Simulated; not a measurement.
A run for the program: U-B3LYP/def2-TZVPP on GeS+, 2S+1 = 2, a spin state set in the input, which need not be the lowest, a point of a bond scan (R = 2.175 Å). Charge +1.

Input for the program:
```yaml
crystal:
  periodic: [false, false, false]
  atoms:
    - {symbol: S, position_ang: [0.00000000, 0.00000000, 0.00000000]}
    - {symbol: Ge, position_ang: [0.00000000, 0.00000000, 2.17521000]}
basis:
  gaussian:
    orbitals: def2-TZVPP
    pivot_positions_ang: [[0.00000000, 0.00000000, 0.00000000], [0.00000000, 0.00000000, 2.17521000]]
hamiltonian:
  xc: {name: B3LYP}
total_charge: 1
magnetization: {spin_polarized: true, initial_magnetization: 1}
output: {forces: true, orbitals: {seedname: ./end}}
```

Program output:

```
WARN dft: RAYON_NUM_THREADS=1 ignored (pool sized by the plan → 1); use --threads N
Functional definition: B3LYP
integrals: 0.02 GiB planned
685 factors; their error is unknown
mean field: 0.41 GiB planned
mean field evaluation 1: about -67335.1285 eV, gradient 3.9e1 eV
mean field evaluation 2: about -67238.1178 eV, gradient 1.1e2 eV
mean field evaluation 4: about -67345.2745 eV, gradient 9.0e0 eV
mean field evaluation 8: about -67345.7518 eV, gradient 1.3e-1 eV
mean field evaluation 16: about -67345.9784 eV, gradient 9.7e-4 eV
mean field evaluation 32: about -67346.4593 eV, gradient 3.5e0 eV
mean field -67346.55697033 eV, -2474.9403195238 hartree, gradient 1.1e-5 eV, S^2 0.755313; 3 other end points of the search recorded, 0 dependent functions left out
the calculation of the forces begins
reference -67346.55715472 eV, -2474.9403263001 hartree; 24, 23 occupied and 66, 67 virtual orbitals, 685 factors
Total energy: -67346.55715472 eV, -2474.9403263001 hartree
Atom 0 at     0.000000     0.000000     0.000000 Å, force     0.000000    -0.000000    -0.160502 eV/Å
Atom 1 at     0.000000     0.000000     2.175210 Å, force    -0.000000     0.000000     0.160502 eV/Å
Dipole moment:     0.000000     0.000000     0.227906 e Å
```

Self-consistency was reached.

Cost: very roughly 8 core-seconds.
